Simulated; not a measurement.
Input:

Input for the program:
```yaml
crystal:
  periodic: [false, false, false]
  atoms:
    - {symbol: Zn, position_ang: [-0.00119144, 0.02643681, -0.01894923]}
    - {symbol: F, position_ang: [0.66784104, 1.28324622, -1.04492430]}
    - {symbol: N, position_ang: [-0.54678419, -1.33182992, 1.05925181]}
    - {symbol: H, position_ang: [-1.18670939, -1.98475590, 0.62343225]}
    - {symbol: H, position_ang: [-0.96062740, -1.03475511, 1.93460067]}
basis:
  gaussian:
    orbitals: def2-TZVP
hamiltonian:
  xc: {name: wB97X-V}
relax: {f_tol: 0.003, max_steps: 100}
```

Problem. Predict the final energy.

Solution. -1935.08112 Eh (wB97X-V/def2-TZVP). The basis has 122 functions. The run takes about 50 core-seconds (a rough figure).
